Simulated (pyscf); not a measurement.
Structures and frequencies: ωB97X-D3(BJ)/def2-SVP in PySCF. MP2 and CC: frozen core, UHF for open shells. ΔMP2 is the change of the MP2 total energy from the triple- to the quadruple-zeta basis.

Task: What is the homolytic dissociation enthalpy (298 K, CCSD(T)/def2-TZVPP + ΔMP2(QZVPP)) of the C–Ge bond of H₃C–GeH₂–OH, to CH₃• + HO–GeH₂•?

Result: C–Ge to CH₃• + HO–GeH₂•: 81.6 kcal/mol. Other isomers of HO–GeH₂• were not searched in full and may lie lower. The CCSD(T) − MP2 part came from the unnamed code, without density fitting, on the same reference. The frozen core leaves the outer d or s,p core shells of the metals and heavy elements correlated in the MP2 and CC values, and def2-TZVPP describes them poorly, which can shift differences by a few kcal/mol. Elements up to Kr have no core potential and no relativistic terms here.
